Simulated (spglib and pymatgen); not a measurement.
```cif
data_Pt4Si4Ta4
_chemical_formula_sum 'Ta4 Si4 Pt4'
_space_group_name_H-M_alt 'Pnma'
_space_group_IT_number 62
_space_group_name_Hall '-P 2ac 2n'
_cell_length_a 6.43828
_cell_length_b 3.80419
_cell_length_c 7.39832
_cell_angle_alpha 90.000
_cell_angle_beta 90.000
_cell_angle_gamma 90.000
loop_
_space_group_symop_operation_xyz
  'x, y, z'
  '-x, -y, -z'
  '-x+1/2, -y, z+1/2'
  'x+1/2, y, -z+1/2'
  'x+1/2, -y+1/2, -z+1/2'
  '-x+1/2, y+1/2, z+1/2'
  '-x, y+1/2, -z'
  'x, -y+1/2, z'
loop_
_atom_site_label
_atom_site_type_symbol
_atom_site_symmetry_multiplicity
_atom_site_Wyckoff_symbol
_atom_site_fract_x
_atom_site_fract_y
_atom_site_fract_z
_atom_site_occupancy
Ta1 Ta 4 c 0.02550 0.25000 0.66175 1
Si1 Si 4 c 0.27053 0.25000 0.37410 1
Pt1 Pt 4 c 0.15256 0.25000 0.06901 1
```

Question: Do the factor-group analysis of the Γ-point phonons.

Answer: Point group mmm, 12 atoms in the primitive cell, 36 modes. Γ = 6Ag + 3B1g + 6B2g + 3B3g + 3Au + 6B1u + 3B2u + 6B3u. Acoustic: B1u + B2u + B3u. IR active: 5B1u + 2B2u + 5B3u. Raman active: 6Ag + 3B1g + 6B2g + 3B3g. Silent: 3Au. (Labels as in phonopy's character tables, standard setting.)

Question: Which tensor components does the point group allow?

Answer: 
```
Property                                                                                Value
------------------------  -------------------------------------------------------------------
Point group                                                                               mmm
Centre of inversion                                                                       yes
Chiral (Sohncke) group                                                                     no
Spontaneous polarisation                                                            forbidden
Dielectric tensor                                       3 independent; non-zero ε11, ε22, ε33
Piezoelectric tensor                                                                 all zero
Elastic tensor            9 independent; non-zero C11, C12, C13, C22, C23, C33, C44, C55, C66
```

(Cartesian frame: a along x, b in the xy plane; Voigt indices.)

The structure is the DFT-relaxed one (GGA, GGA+U or r2SCAN) of Materials Project entry mp-1208554. By spglib and pymatgen, symprec 0.01 Å.
